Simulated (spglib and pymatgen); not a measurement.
# Be$_{2}$Ru in P6₃/mmc

Space group P6₃/mmc (No. 194); a = 4.3301 Å, b = 4.3301 Å, c = 7.0268 Å, α = 90.00°, β = 90.00°, γ = 120.00°

| atom | site | symmetry | x | y | z |
|---|---|---|---|---|---|
| Be | 2a | -3m. | 0.0000 | 0.0000 | 0.0000 |
| Be | 6h | mm2 | 0.3385 | 0.1692 | 0.2500 |
| Ru | 4f | 3m. | 0.3333 | 0.6667 | 0.0617 |

### Question
Describe the stacking of atomic layers parallel to (100) and the surface mesh of an ideal cut.

### Answer
Surface mesh 4.330 Å × 7.027 Å, angle 90.0°, area 30.43 Å². The stacking repeats (up to a lateral shift) every 3.750 Å. Layers (atoms within 0.1 Å grouped), per mesh:

| layer | height (Å) | atoms | gap to next (Å) |
|---|---|---|---|
| 1 | 0.01 | Be Ru2 | 0.62 |
| 2 | 0.63 | Be2 | 0.63 |
| 3 | 1.27 | Be2 | 0.63 |
| 4 | 1.90 | Be2 | 0.62 |
| 5 | 2.53 | Ru2 Be | 1.24 |

Coordinates from mp-1103315 of the Materials Project (computed, not measured). Worked out with spglib and pymatgen to 0.01 Å.
